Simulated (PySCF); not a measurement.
Gas-phase reaction: AlH + 4 F → AlF₃ + HF

Energies from PySCF, thermal terms from the rigid-rotor harmonic-oscillator model, ideal gas at 1 bar. The comparison is the NASA 1993 polynomial table, which mixes measured and estimated data. After a fit of one offset per element over all species, the range-separated, M06-2X, PBE0/def2-QZVP and CCSD(T)/def2-TZVPP enthalpies, where run, lie to one side of the table for AlH (-36 kJ/mol): a fault of the table's entry, another state or a shared error of the levels is possible; this was not checked at source. † marks an energy on the PBE0/def2-TZVP geometry and frequencies; other levels use their own. CCSD(T) freezes the core. 6-31G* has spherical d functions here. Open shells (unrestricted): F (multiplicity 2, electronic degeneracy 6); the rest are closed-shell singlets. Spin-orbit splitting is ignored; it lowers the true energy and changes the entropy of F. B3LYP is the form with VWN-RPA correlation. CCSD(T) isn't extrapolated to the basis-set limit; its ΔH°(298 K) is -1875.8 kJ in def2-SVP and -1985.9 kJ in def2-TZVPP. The harmonic model lacks anharmonicity and excited electronic states, which grow with temperature; levels with a mode under 35 cm⁻¹ are left out. The table's entry may be an old estimate for AlH, AlF₃ (not checked at source).

ΔH° and ΔS° at 298 K: table -2059 kJ, -372 J/K; B3LYP/def2-TZVP† -1976 kJ, -379 J/K; CCSD(T)/def2-SVP† -1876 kJ, -379 J/K; HF/6-31G* -1430 kJ, -381 J/K.

### Question
With the heat capacities included, give log10 K at 500, 600, 1200, 2000, 2500 K for each.

### Answer
```tsv
T (K)	table	B3LYP/def2-TZVP†	CCSD(T)/def2-SVP†	HF/6-31G*
500	195.5	186.6	176.1	129.3
600	159.5	152.1	143.4	104.4
1200	69.5	65.8	61.4	41.8
2000	33.4	31.2	28.6	16.7
2500	22.6	20.8	18.7	9.2
```
Ten kJ in ΔG° is worth 1.04 decades in K at 500 K and 0.21 at 2500 K. Holding ΔH° and ΔS° at their 298 K values would give 23.6 (table), 21.5 (B3LYP/def2-TZVP†), 19.4 (CCSD(T)/def2-SVP†) at 2500 K.
